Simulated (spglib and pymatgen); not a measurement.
## KAl2Br7: a form to analyse

```cif
data_Al8Br28K4
_chemical_formula_sum 'K4 Al8 Br28'
_space_group_name_H-M_alt 'P21/c'
_space_group_IT_number 14
_space_group_name_Hall '-P 2ybc'
_cell_length_a 10.72902
_cell_length_b 10.93725
_cell_length_c 14.53659
_cell_angle_alpha 90.000
_cell_angle_beta 123.661
_cell_angle_gamma 90.000
loop_
_atom_site_label
_atom_site_type_symbol
_atom_site_symmetry_multiplicity
_atom_site_Wyckoff_symbol
_atom_site_fract_x
_atom_site_fract_y
_atom_site_fract_z
_atom_site_occupancy
K1 K 4 e 0.11060 0.61610 0.38000 1
Al1 Al 4 e 0.60230 0.28710 0.20340 1
Al2 Al 4 e 0.17160 0.21760 0.45330 1
Br1 Br 4 e 0.37920 0.41130 0.08420 1
Br2 Br 4 e 0.15380 0.12690 0.05150 1
Br3 Br 4 e 0.20760 0.29010 0.32270 1
Br4 Br 4 e 0.02360 0.58330 0.12120 1
Br5 Br 4 e 0.62130 0.27490 0.36710 1
Br6 Br 4 e 0.78730 0.39680 0.20730 1
Br7 Br 4 e 0.56550 0.10380 0.11800 1
```

Task: With the formal charges K +1, Al +3, Br -1, give the electrostatic site potentials and the Ewald energy per formula unit.

Result: Ewald energy -105.28 eV per KAl2Br7 (-10158 kJ/mol). Potentials: K (4e) -7.56 V, Al (4e at 0.602, 0.287, 0.203) -21.97 V, Al (4e at 0.172, 0.218, 0.453) -21.84 V, Br (4e at 0.379, 0.411, 0.084) 12.66 V, Br (4e at 0.154, 0.127, 0.052) 10.41 V, Br (4e at 0.208, 0.290, 0.323) 9.44 V, Br (4e at 0.024, 0.583, 0.121) 9.83 V, Br (4e at 0.621, 0.275, 0.367) 9.44 V, Br (4e at 0.787, 0.397, 0.207) 10.39 V, Br (4e at 0.565, 0.104, 0.118) 9.44 V (zero of potential: the cell average). This is the point-charge term alone, without repulsion, polarisation or covalency.

Structure: Materials Project mp-30978, relaxed with DFT. Worked out with spglib and pymatgen to 0.01 Å.
